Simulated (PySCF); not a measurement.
Gas-phase reaction: CH₃Si(OH)₃ → SiO + CH₃ + H₂O + OH

Energies from PySCF (xtb for GFN2), thermal terms from the rigid-rotor harmonic-oscillator model, ideal gas at 1 bar. † marks an energy on the PBE0/def2-TZVP geometry and frequencies; other levels use their own. CCSD(T) freezes the core. 6-31G* has spherical d functions here. Open shells (unrestricted): CH₃ (multiplicity 2), OH (multiplicity 2, electronic degeneracy 4); the rest are closed-shell singlets. GFN2 has no spin-polarisation term. Spin-orbit splitting is ignored; it lowers the true energy and changes the entropy of OH. No R ln 2 is added for the mirror-image form of CH₃Si(OH)₃. CH₃Si(OH)₃: computed as isolated molecules; such fragments, hydroxides, amides, oligomers or adducts are transient or little studied in the gas. CCSD(T) isn't extrapolated to the basis-set limit. The harmonic model lacks anharmonicity and excited electronic states, which grow with temperature; levels with a mode under 35 cm⁻¹ are left out. Internal rotation in CH₃Si(OH)₃ is treated as a harmonic vibration of one conformer, which makes the entropy rough. Warning, large T1 diagnostic: SiO (CCSD(T)/def2-SVP†). Warning, point group unlike the PBE0 one: CH₃Si(OH)₃ (GFN2-xTB).

| level | ΔE electronic, kJ | ΔH°(298 K), kJ | ΔS°(298 K), J/K | ΔG°(2000 K), kJ |
|---|---|---|---|---|
| BLYP/def2-TZVP† | 840 | 810 | 426 | 0 |
| CCSD(T)/def2-SVP† | 856 | 826 | 426 | 16 |
| GFN2-xTB | 1023 | 991 | 428 | 178 |
| HF/6-31G* | 762 | 728 | 433 | -102 |
| M06-2X/def2-TZVP† | 967 | 936 | 426 | 127 |
| PBE/def2-TZVP† | 909 | 878 | 426 | 69 |
| LDA/def2-TZVP† | 1087 | 1056 | 426 | 247 |
| ωB97X-V/def2-TZVP† | 953 | 923 | 426 | 113 |
ΔH° is lowest at HF/6-31G* and highest at LDA/def2-TZVP†. No reference value is set beside these.
